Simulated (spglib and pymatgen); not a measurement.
# NaHoGeO4 in Pnma

Space group Pnma (No. 62); a = 11.480 Å, b = 6.484 Å, c = 5.322 Å, α = β = γ = 90.00°

```tsv
atom	site	symmetry	x	y	z
Na	4b	-1	0.0000	0.0000	0.5000
Ho	4c	.m.	0.2226	0.7500	0.0054
Ge	4c	.m.	0.0979	0.2500	0.9471
O	4c	.m.	0.0455	0.7500	0.1716
O	8d	1	0.1750	0.0419	0.7927
O	4c	.m.	0.1116	0.2500	0.2739
```

All Ge atoms are moved by 0.15 Å along [001], the rest is kept.

Which space group has the crystal after this change?

Orthorhombic, point group mm2 (order 4, from 8), Pearson symbol oP28. (No energy is implied.) Sites in one of the equivalent settings:

Space group Pmn2₁ (No. 31); a = 6.484 Å, b = 11.480 Å, c = 5.322 Å, α = β = γ = 90.00°

| atom | site | symmetry | x | y | z |
|---|---|---|---|---|---|
| Na | 4b | 1 | 0.2500 | 0.2500 | 0.0000 |
| Ho | 2a | m.. | 0.5000 | 0.4726 | 0.4946 |
| Ho | 2a | m.. | 0.0000 | 0.0274 | 0.5054 |
| Ge | 2a | m.. | 0.5000 | 0.1521 | 0.4189 |
| Ge | 2a | m.. | 0.0000 | 0.3479 | 0.5247 |
| O | 2a | m.. | 0.5000 | 0.2955 | 0.3284 |
| O | 2a | m.. | 0.0000 | 0.2045 | 0.6716 |
| O | 4b | 1 | 0.2919 | 0.5750 | 0.2073 |
| O | 4b | 1 | 0.2919 | 0.0750 | 0.2927 |
| O | 2a | m.. | 0.0000 | 0.3616 | 0.2261 |
| O | 2a | m.. | 0.0000 | 0.8616 | 0.2739 |

The structure is the DFT-relaxed one (GGA, GGA+U or r2SCAN) of Materials Project entry mp-18334. By spglib and pymatgen, symprec 0.01 Å.
